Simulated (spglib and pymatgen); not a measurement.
Film: Ba2ZnF6, I4/mmm (No. 139), a = b = 4.2004 Å, c = 16.3388 Å, α = β = γ = 90.00°.

Substrate: GaAs, F-43m (No. 216), a = b = c = 5.7502 Å, α = β = γ = 90.00°; face (111).

**Question.** How well do low-index faces of Ba2ZnF6 match GaAs (111)? Give a small common cell within about 3 % in length and 1 % in angle.

**Answer.** This is not unique; one that fits is lattice matching after Zur and McGill, cells up to 250 Å², about 3 % in length and 1 % in angle, strain as put on the film; geometry alone, chemistry at the interface ignored.

| film face | film meshes | substrate meshes | area (Å²) | side 1 (Å) | side 2 (Å) | angle (°) | strain 1 (%) | strain 2 (%) |
|---|---|---|---|---|---|---|---|---|
| (001) | 12 | 15 | 214.8 | 12.20 | 18.63 | 70.9 | +2.7 | -0.8 |
| (100) | none | – | – | – | – | – | – | – |
| (110) | none | – | – | – | – | – | – | – |
| (101) | none | – | – | – | – | – | – | – |

GaAs: Structure: Materials Project mp-2534, relaxed with DFT.

Structure: Materials Project mp-7739, relaxed with DFT. By spglib and pymatgen, symprec 0.01 Å.
